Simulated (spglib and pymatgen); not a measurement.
# ErCoB4 structure problem

This cell was written in a non-standard basis with a shifted origin.

```
ErCoB4
1.0
    2.46683    -2.11174    -0.77301
    5.69115     2.57430    11.12898
   -6.29102    -2.31938     0.67436
B Co Er
16 4 4
Direct
  0.37313   0.63471   0.36233
  0.62947   0.49639   0.61867
  0.68530   0.64097   0.67450
  0.80067   0.41775   0.78987
  0.53691   0.90383   0.52611
  0.30358   0.75925   0.29278
  0.25810   0.25925   0.24730
  0.31393   0.40383   0.30313
  0.07801   0.91775   0.06721
  0.00393   0.76551   0.99313
  0.63982   0.14097   0.62902
  0.40649   0.99639   0.39569
  0.93947   0.13471   0.92867
  0.14273   0.48247   0.13193
  0.86539   0.98247   0.85459
  0.57027   0.26551   0.55947
  0.01756   0.36054   0.50676
  0.74670   0.86054   0.23590
  0.92584   0.53968   0.41504
  0.19670   0.03968   0.68590
  0.19389   0.80019   0.68309
  0.49373   0.60003   0.98293
  0.74951   0.10003   0.23871
  0.44967   0.30019   0.93887
```

Question: Determine the space group and list the independent atoms.

Answer: Orthorhombic, point group mmm, Pearson symbol oP24; the primitive cell holds 24 atoms. Sites, in one of the equivalent choices of origin:

Space group Pbam (No. 55); a = 5.8540 Å, b = 11.3403 Å, c = 3.3380 Å, α = 90.00°, β = 90.00°, γ = 90.00°

| atom | site | symmetry | x | y | z |
|---|---|---|---|---|---|
| Er | 4h | ..m | 0.1279 | 0.1499 | 0.5000 |
| Co | 4h | ..m | 0.1354 | 0.4104 | 0.5000 |
| B | 4g | ..m | 0.3885 | 0.0463 | 0.0000 |
| B | 4g | ..m | 0.3613 | 0.4676 | 0.0000 |
| B | 4g | ..m | 0.4773 | 0.1909 | 0.0000 |
| B | 4g | ..m | 0.2832 | 0.3154 | 0.0000 |

Coordinates from mp-1213100 of the Materials Project (computed, not measured). By spglib and pymatgen, symprec 0.01 Å.
